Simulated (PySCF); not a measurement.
Gas-phase reaction: i-Si4H10 + F ⇌ SiHF + 3 SiH3

Computed with PySCF and rigid-rotor harmonic-oscillator thermochemistry at 1 bar. † marks an energy on the PBE0/def2-TZVP geometry and frequencies; other levels use their own. MP2 freezes the core. 6-31G* has spherical d functions here. Open shells (unrestricted): F (multiplicity 2, electronic degeneracy 6), SiH3 (multiplicity 2); the rest are closed-shell singlets. Spin-orbit splitting is ignored; it lowers the true energy and changes the entropy of F. B3LYP is the form with VWN-RPA correlation. SiHF: computed as isolated molecules; such fragments, hydroxides, amides, oligomers or adducts are transient or little studied in the gas. MP2 isn't extrapolated to the basis-set limit; its ΔH°(298 K) is 200.2 kJ in def2-SVP and 193.5 kJ in def2-TZVPP. The harmonic model lacks anharmonicity and excited electronic states, which grow with temperature; levels with a mode under 35 cm⁻¹ are left out. Internal rotation in i-Si4H10 is treated as a harmonic vibration of one conformer, which makes the entropy rough.

```json
[
 {"level": "B3LYP/6-31G*", "ΔE electronic, kJ": "204", "ΔH°(298 K), kJ": "179", "ΔS°(298 K), J/K": "320", "ΔG°(2000 K), kJ": "-388"},
 {"level": "BLYP/def2-TZVP†", "ΔE electronic, kJ": "150", "ΔH°(298 K), kJ": "126", "ΔS°(298 K), J/K": "321", "ΔG°(2000 K), kJ": "-442"},
 {"level": "HF/6-31G*", "ΔE electronic, kJ": "218", "ΔH°(298 K), kJ": "192", "ΔS°(298 K), J/K": "324", "ΔG°(2000 K), kJ": "-385"},
 {"level": "M06-2X/def2-TZVP†", "ΔE electronic, kJ": "207", "ΔH°(298 K), kJ": "182", "ΔS°(298 K), J/K": "321", "ΔG°(2000 K), kJ": "-385"},
 {"level": "MP2/def2-SVP†", "ΔE electronic, kJ": "225", "ΔH°(298 K), kJ": "200", "ΔS°(298 K), J/K": "321", "ΔG°(2000 K), kJ": "-368"},
 {"level": "PBE/def2-SVP", "ΔE electronic, kJ": "230", "ΔH°(298 K), kJ": "206", "ΔS°(298 K), J/K": "321", "ΔG°(2000 K), kJ": "-362"},
 {"level": "PBE/def2-TZVP†", "ΔE electronic, kJ": "215", "ΔH°(298 K), kJ": "191", "ΔS°(298 K), J/K": "321", "ΔG°(2000 K), kJ": "-377"},
 {"level": "r2SCAN/def2-TZVP†", "ΔE electronic, kJ": "232", "ΔH°(298 K), kJ": "208", "ΔS°(298 K), J/K": "321", "ΔG°(2000 K), kJ": "-360"},
 {"level": "ωB97M-V/def2-TZVP†", "ΔE electronic, kJ": "238", "ΔH°(298 K), kJ": "214", "ΔS°(298 K), J/K": "321", "ΔG°(2000 K), kJ": "-354"},
 {"level": "ωB97X-V/def2-TZVP†", "ΔE electronic, kJ": "270", "ΔH°(298 K), kJ": "246", "ΔS°(298 K), J/K": "321", "ΔG°(2000 K), kJ": "-322"}
]
```
ΔH° is lowest at BLYP/def2-TZVP† and highest at ωB97X-V/def2-TZVP†. No reference value is set beside these.
